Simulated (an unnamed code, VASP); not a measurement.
# SnTe2: VASP beside the unnamed code, part 2 of 2

Wanted: the spread between two codes on one cell, functional and k mesh. The cell is taken from a series of runs on this material, whose earlier steps may have relaxed, scaled, displaced or heated it; both programs get it as it stands.

VASP 6.6.1 and the unnamed code.

So far: Starting point; VASP: zone-centre phonons, PBE.

## (3) the unnamed code: zone-centre phonons, PBE

Level of this step: the unnamed code beside VASP: Kohn-Sham DFT, plane waves, PBE (unnamed code).

The unnamed code runs on its PAW soft_1 files.

The same cell, functional, mesh and smearing now go to the unnamed code, which takes its cutoff from its data sets.

Input file input.yaml:

```yaml
crystal:
  lattice:
    - [3.8021824467, 0.0, 0.0]
    - [-1.9010912234, 3.4244980523, 0.0]
    - [0.0, 0.0, 32.41096548]
  atoms:
    - { symbol: Sn, position: [0.3386030128, 0.6772060255, 0.3085375537] }
    - { symbol: Te, position: [0.6640318269, 0.3280636539, 0.3734860082] }
    - { symbol: Te, position: [0.6640318269, 0.3280636539, 0.2435890992] }
  periodic: [true, true, false]
kpoints:
  mp_grid: { grid: [12, 12, 1] }
hamiltonian:
  xc: pbe
  pseudopotentials: { kind: paw, paw: { folder: soft_1 } }
scf:
  occupations: { method: methfessel_paxton, width: 0.2 }
output:
  eigenvalues: true
phonons:
  method: dfpt
```

Launch:

```sh
$ dft run input.yaml --threads 4 --pin off --max-ram 16384MiB --backend cpu --events-out ev --progress --plain --runs-dir out
```

Numbers of over 12 decimals in the logs are rounded to 6 here.

The program printed:

```text
Warning: crystal.symmetry: narrowed to the stabiliser of the run's FFT grids — unitary ops 4 → 2. A phonons.method: dfpt run fills in the rows of the dynamical matrix that it does not solve by its symmetry operations, which is exact only for operations that map its FFT grids onto themselves: filled in by any other, the frequencies could depend on the order in which like atoms are typed, or, by more than the grids' own error, on where the crystal sits among the grids' points. Excluded: 2 operations. The run can therefore solve more perturbations, solve them on more k-points, or both, and cost more. [rest of the remark cut]
Engine: dft, aarch64-unknown-linux-gnu
Pseudopotentials: kind: paw
Pseudopotential: Sn, paw, valence charge 14, recommended cutoff 420 eV (normal), soft_1/Sn.paw
Pseudopotential: Te, paw, valence charge 16, recommended cutoff 420 eV (normal), soft_1/Te.paw
Functional definition: PBE
  parameter kappa = 0.804
  parameter beta = 0.066725
  exchange = pbe_x(kappa = kappa, mu = beta*pi^2/3)
  correlation = pbe_c(beta = beta)
Crystal: 3 atoms, lattice volume = 422.009 Å³
Basis set: ecut = 420 eV, 8309 PW (Γ), exchange–correlation on 54×54×450 points (8 copies of the dense FFT grid, shifted against one another)
Bands: 28, of which v1, the nominal top of the filled ones, is band 23 counted from 1 (22 counted from 0)
Symmetry: 4 space group operations
k-points: 43 of 144 (irreducible under 2 space group operations, time reversal used)
Non-local potential: Sn, projectors of the file, l = 0: 2, l = 1: 2, l = 2: 2, l = 3: 1
Non-local potential: Te, projectors of the file, l = 0: 2, l = 1: 2, l = 2: 2, l = 3: 1
PAW form: soft (Blöchl's): semilocal exchange-correlation on the pseudo side does not see the compensation charge
PAW one-centre angular grid: Sn, 590 points (default); XC on 64 Gauss nodes
PAW one-centre angular grid: Te, 590 points (default); XC on 64 Gauss nodes
Initial density: superposition of atomic densities (neutral atoms: chi_scale 0, normalization atom)
Initial wavefunctions: pseudopotential atomic-orbital guess
Functional: x = pbe(κ = 0.804, μ = 0.219515), c = pbe(β = 0.066725)
iter 1 solved again at ethr=5.10e-4 eV; its pass at ethr=3.10e-3 eV (dr2=2.34e-1 eV) is discarded
SCF iter   1: F=—  HF=-19984.112993 eV  |F-HF|=—  |Δ(HF+E_count)|=         —  Δρ=6.31e-3  dr2=2.37e-1  ethr=5.10e-4  ⟨swp⟩=2.0  Hψ=10249  notcnv=0
preconditioner: auto → LDOS  [metal: Δε(μ)=0.044 eV  Ē_g=8.014 eV  σ=0.200 eV  W_gap=0.18  n_scr=28 (ndim 8)  ℏωp=7.2 eV  f_vac=0.738  D(μ)=2.40/eV (n_scr^D=10)  β→1.0]
SCF iter   2: F=—  HF=-19984.061545 eV  |F-HF|=—  |Δ(HF+E_count)|=   5.14e-2  S|Δr|=    0.00e0  Δρ=2.23e-3  dr2=3.22e-2  ethr=5.10e-4  ⟨swp⟩=3.3  Hψ=2475  notcnv=0
SCF iter   3: F=—  HF=-19984.064465 eV  |F-HF|=—  |Δ(HF+E_count)|=   2.92e-3  S|Δr|=    0.00e0  Δρ=1.19e-3  dr2=1.10e-2  ethr=7.01e-5  ⟨swp⟩=2.7  Hψ=2471  notcnv=0
SCF iter   4: F=—  HF=-19984.060846 eV  |F-HF|=—  |Δ(HF+E_count)|=   3.62e-3  S|Δr|=    0.00e0  Δρ=2.15e-4  dr2=2.40e-4  ethr=2.39e-5  ⟨swp⟩=3.1  Hψ=2676  notcnv=0  defer=6
SCF iter   5: F=—  HF=-19984.060857 eV  |F-HF|=—  |Δ(HF+E_count)|=   1.17e-5  S|Δr|=    0.00e0  Δρ=3.71e-5  dr2=5.53e-6  ethr=5.22e-7  ⟨swp⟩=3.4  Hψ=2705  notcnv=0  defer=6
SCF iter   6: F=—  HF=-19984.060860 eV  |F-HF|=—  |Δ(HF+E_count)|=   2.19e-6  S|Δr|=    0.00e0  Δρ=1.15e-5  dr2=7.62e-7  ethr=1.20e-8  ⟨swp⟩=3.6  Hψ=2672  notcnv=0  defer=6
SCF iter   7: F=—  HF=-19984.060854 eV  |F-HF|=—  |Δ(HF+E_count)|=   5.93e-6  S|Δr|=    0.00e0  Δρ=2.55e-6  dr2=2.54e-8  ethr=1.66e-9  ⟨swp⟩=2.6  Hψ=1953  notcnv=0  defer=6
SCF iter   8: F=—  HF=-19984.060854 eV  |F-HF|=—  |Δ(HF+E_count)|=   1.16e-7  S|Δr|=    0.00e0  Δρ=8.65e-7  dr2=3.33e-9  ethr=5.53e-11  ⟨swp⟩=3.5  Hψ=2476  notcnv=0  defer=6
SCF iter   9: F=—  HF=-19984.060854 eV  |F-HF|=—  |Δ(HF+E_count)|=   3.94e-9  S|Δr|=    0.00e0  Δρ=2.24e-7  dr2=1.81e-10  ethr=7.23e-12  ⟨swp⟩=3.0  Hψ=2106  notcnv=0  defer=6
SCF iter  10: F=—  HF=-19984.060854 eV  |F-HF|=—  |Δ(HF+E_count)|=   1.92e-9  S|Δr|=    0.00e0  Δρ=6.34e-8  dr2=2.14e-11  ethr=1.00e-12  ⟨swp⟩=2.6  Hψ=2060  notcnv=0  defer=6
SCF iter  11: F=-19984.060854 eV  HF=-19984.060854 eV  |F-HF|=4.37e-11  |Δ(HF+E_count)|=   1.28e-9  S|Δr|=    0.00e0  Δρ=1.62e-8  dr2=7.67e-13  ethr=1.00e-12  ⟨swp⟩=15.5  Hψ=8557  notcnv=0
SCF 1 converged in 11 iterations: F = -19984.060854 eV  dr2 = 7.67e-13
  greatest PAW one-centre occupation: 0.998 electrons in one spin orbital (limit 2), on the Te atom at site 1 (counted from 0), in its partial waves of l = 2
DFPT response loops at Γ: preconditioner auto → none (partly filled bands, converged f_vac=0.741); β = 0.50; Broyden in place of MSR1
SCF converged after 11 iterations
Stability not checked: this state was not tested for a lower state beside it, because cold or Methfessel-Paxton smearing, or corrected tetrahedra, fill the levels in a way that the test cannot read (fill_not_monotonic; see scf.lower_state_search)
Free energy (F): -19984.060854 eV
Harris-Foulkes:  -19984.060854 eV  (|F-HF|=4.37e-11)
Internal energy: -19984.063301 eV  (E = F + TS)
E sigma→0 (E₀):  -19984.061466 eV
Entropy (-TS):   0.002447 eV (0.816 meV/atom)
Fermi energy:    -5.209827 eV
Step filling:    the computed levels leave a gap of 0.0064 eV = 0.0 smearing widths at the electron count; against every level under it full and every level over it empty, smearing changes F+E_penalty+E_count by -0.212 meV and its σ→0 estimate by -0.824 meV
--- Per-component energies (eV) ---
  E_band       = -1252.124104
  E_kinetic    = 508.654920
  E_local      = -92531.078822  (includes V_loc(G=0)·N_el)
  E_nonlocal   = 275.136339
  E_hartree    = 45943.821937
  E_xc         = -369.114797
  E_vxc        = -281.624470  (∫ρ·V_xc dr)
  E_paw        = -13709.212707  (= ΣΔE_a)
  E_vpaw       = -1110.856427  (= ΣTr[D̂ρ^β])
  E_aug_tail   = 0.000465  (compensation charges beyond the density's cutoff)
  E_ewald      = 39897.729363
  E_smearing   = 0.002447  (= −TS)
  E_closure    = 0.000000  (closes the sum)
  Σ components = -19984.060854   (vs F -19984.060854, Δ=0.00e0)
--- Band table (eV; the first three rows and the last of 43) ---
  k-point 0: bands = [... 19 lower, -4.9178, -4.5382, -4.4853, -4.3218, -4.0563, -1.3138 (-1.3138°), -1.2501 (-1.2502°), -1.0954, ... 1 higher]
  k-point 1: bands = [... 19 lower, -5.7485, -4.8570, -4.6916, -4.1369, -4.0659, -1.6347 (-1.6347°), -0.9912 (-0.9912°), -0.9407, ... 1 higher]
  k-point 2: bands = [... 19 lower, -6.8991, -5.8783, -5.0492, -4.3424, -3.9838, -2.2115, -0.8215 (-0.8215°), -0.5558, ... 1 higher]
  k-point 42: bands = [... 19 lower, -8.3041, -8.1727, -6.7331, -5.8695, -5.2128, -3.2942, -1.2027, -1.0939, ... 1 higher]
  ° read free of the cell's end (the report's vacuum.weakly_bound_levels)
--- Phonons (Γ-DFPT): 9 representative perturbations + reference, on 43 of 144 k-points (Σ response iterations 34) ---
  ASR residual: 2.980e-4 → 0.000e0 eV/Å²; symmetrization residual: 7.998e-5 eV/Å²
  The last average, over the group as it would stand without the narrowing to the FFT grids, took up to 1.502e-5 eV/Å² of the zone centre's force constants
  ASR residual per site (eV/Å²): 2.98e-4 7.14e-5 5.89e-5
  Γ frequencies (cm⁻¹): 0.00 0.00 0.00 46.11 50.89 84.69 85.06 91.92 94.06
  non-analytic LO–TO correction: not included (Born effective charges unavailable; polar crystals: no LO–TO splitting at Γ)
```

Run time: 2.5 min. Hardware: 4 threads of Arm Neoverse V1, shared host; peak memory 1.9 GiB.

## (4) Differences

Known differences besides the potentials themselves: the unnamed code cuts the interaction across the vacuum, VASP repeats the sheet without a dipole correction; the data sets hold 46 valence electrons in the unnamed code (on its PAW soft_1 files) and 26 in VASP; the cutoff is 420 eV in the unnamed code and 500 eV in VASP. Total energies have different zeros and are not compared.

The two programs side by side:

| quantity | unnamed code | VASP | difference |
| --- | --- | --- | --- |
| optical mode 1 (cm⁻¹) | 46.1 | 47.7 | -1.6 |
| optical mode 2 (cm⁻¹) | 50.9 | 52.1 | -2.32 % |
| optical mode 3 (cm⁻¹) | 84.7 | 85.2 | -0.54 % |
| optical mode 4 (cm⁻¹) | 85.1 | 85.2 | -0.22 % |
| optical mode 5 (cm⁻¹) | 91.9 | 92.3 | -0.38 % |
| optical mode 6 (cm⁻¹) | 94.1 | 97.3 | -3.32 % |

Modes are paired by rising frequency, not by their patterns, so a pair may set unlike modes beside each other; they are those without the splitting of longitudinal modes. Where the cell holds vacuum, a pressure given here is an average over it and none of the material.

## (5) Summary of results

```
r.m.s. difference of the optical zone-centre modes, each program's sorted by frequency (zone-centre phonons, PBE) : 1.6 cm⁻¹
difference in optical mode 6 (zone-centre phonons, PBE)                                                           : -3.3 %
```

**Reading.** The r.m.s. difference of the optical zone-centre modes, each program's sorted by frequency is 1.6 cm⁻¹ (zone-centre phonons, PBE). The data sets hold unlike numbers of valence electrons (46 in the unnamed code and 26 in VASP), so part of the differences may come from the potentials. Among the rows given in per cent, the largest difference of the zone-centre phonons, PBE pair is in optical mode 6, -3.3 %. Such differences can come from data sets, numerical settings and the points named under the comparisons, not from the functional's error against experiment.

[Lines on the potential files, build, host, timing and source positions are cut from VASP's logs without a mark.]

[Logs are printed without paths, hosts, clocks, repeated set-up lines and the standing remarks that a program may print on its own settings, such as how far it seeks lower states.]

[Hosts, paths, dates, database ids (printed as entryN), source tags and the programs' standing remarks are cut or masked in the printed files.]

[VASP runs that did not converge can be left out without a line of their own.]
